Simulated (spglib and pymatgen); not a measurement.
## Zr₃Ga₂ in P4/mbm

Space group P4/mbm (No. 127); a = b = 7.3337 Å, c = 3.7042 Å, α = β = γ = 90.00°

| atom | site | symmetry | x | y | z |
|---|---|---|---|---|---|
| Zr | 2a | 4/m.. | 0.0000 | 0.0000 | 0.0000 |
| Zr | 4h | m.2m | 0.3235 | 0.1765 | 0.5000 |
| Ga | 4g | m.2m | 0.1230 | 0.3770 | 0.0000 |

In the conventional cell, repeated periodically, the Ga atom at (0.1230, 0.3770, 0.0000) of the first cell is replaced by Sc; no atom relaxes.

Problem. Give the symmetry of the changed crystal and its independent sites.

Solution. Orthorhombic, point group mm2 (order 4, from 16), Pearson symbol oS20. Geometry alone; nothing is said of energy. Sites in one of the equivalent settings:

Space group Amm2 (No. 38); a = 3.704 Å, b = 10.371 Å, c = 10.371 Å, α = 90.00°, β = 90.00°, γ = 90.00°

```
atom  site  symmetry       x       y       z
----  ----  --------  ------  ------  ------
Zr      4d       m..  0.0000  0.2500  0.2500
Zr      4e       m..  0.5000  0.1765  0.5000
Zr      2b       mm2  0.5000  0.5000  0.3235
Zr      2b       mm2  0.5000  0.5000  0.6765
Ga      4d       m..  0.0000  0.1230  0.0000
Sc      2a       mm2  0.0000  0.0000  0.6230
Ga      2a       mm2  0.0000  0.0000  0.3770
```

Coordinates from mp-30684 of the Materials Project (computed, not measured). (spglib and pymatgen; tolerance 0.01 Å.)
